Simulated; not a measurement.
A short convergence ladder for SnSe (P4mm, 4 atoms in the cell)

```xyz
4
Lattice="4.2982 0.0000 0.0000 0.0000 4.2982 0.0000 0.0000 0.0000 11.0237" Properties=species:S:1:pos:R:3 pbc="T T T"
Sn     2.1491     0.0000     4.1533
Sn     0.0000     2.1491     6.9203
Se     2.1491     0.0000     6.7910
Se     0.0000     2.1491     4.2326
```

Base method: PBEsol, default PAW files made with PBE (plane waves).

Base settings: basis.ecutwfc = 420 eV; kpoints.mp_grid.grid = 6 6 3; hamiltonian.xc = pbesol; hamiltonian.pseudopotentials = {kind: paw} (the program's default PAW files); scf.occupations.method = fermi_dirac; scf.occupations.width = 0.05 eV.

**The width of Fermi-Dirac smearing**

The mesh stays at the base's, so the ladder's end is converged at best in this setting alone.

Only quantities that move along the ladder and can be compared are tabulated.

```tsv
scf.occupations.width	free energy less the last step's (meV/atom)	pressure (GPa)	largest difference of a force vector from the last step's (eV/Å)
1 eV	-630.22	0.88	0.637
0.5 eV	-83.21	-0.53	0.144
0.2 eV	-1.82	-0.64	0.007
0.1 eV	-0.01	-0.64	0.000
0.02 eV	0.00	-0.64	0.000
```

Widest scf.occupations.width that holds the pressure within 1 GPa of the last step, with all finer ones: 0.5 eV; the step before is off by 1.5 GPa.

Widest scf.occupations.width that holds the free energy within 2 meV/atom of the last step, with all finer ones: 0.2 eV; the step before is off by 83 meV/atom.

Widest scf.occupations.width that holds the forces within 0.005 eV/Å of the last step, with all finer ones: 0.1 eV; the step before is off by 0.007 eV/Å.

On the base run: the starting cell comes from a database of computed structures (which also holds hypothetical and non-ambient phases and stackings), without a prior relaxation at this level. Its lattice was rescaled by up to half a per cent. One atom was moved a little off its site on purpose. The program's pressure includes its estimate of the finite-basis (Pulay) stress.

Keys are those of the program.
